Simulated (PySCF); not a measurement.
BeH4OSeSi, SMILES [SiH3][O][Be][SeH].

Coordinates come from a PBE0-D3(BJ)/def2-SVP optimisation. The structure was generated by enumeration; whether it is a known compound was not checked. Other conformers were not sampled.

Two levels are set side by side: TDA-PBE/def2-SVPD (PySCF) and TDA-LC-ωPBE/def2-SVPD (PySCF). Vertical, same geometry. The lowest singlet is HOMO→LUMO 98 % with PBE and HOMO→LUMO 31 %, HOMO→LUMO+4 28 %, HOMO→LUMO+1 26 % with the other functional; states are paired by order. Differences are taken from unrounded values.

| quantity | TDA-PBE |
|---|---|
| lowest singlet excitation (eV) | 4.79 |
| lowest triplet excitation (TDA) (eV) | 4.51 |
| first bright state (f over 0.05) (eV) | 6.16 |
| its oscillator strength | 0.08 |

These are the TDA-PBE values. What does TDA-LC-ωPBE give? (An estimate is asked for; the answer gives what the named calculation found.)


```tsv
quantity	TDA-LC-ωPBE	TDA-PBE minus TDA-LC-ωPBE
lowest singlet excitation (eV)	5.58	-0.79
lowest triplet excitation (TDA) (eV)	5.08	-0.57
first bright state (f over 0.05) (eV)	6.18	-0.02
its oscillator strength	0.07	0.00
```

Functionals without exact exchange tend to place singlet excitations lower, as here. Differences between two approximate levels are no errors against the true value.

Rough cost on one machine, each run with all the roots and properties that it gave: TDA-LC-ωPBE against TDA-PBE about 3 times.
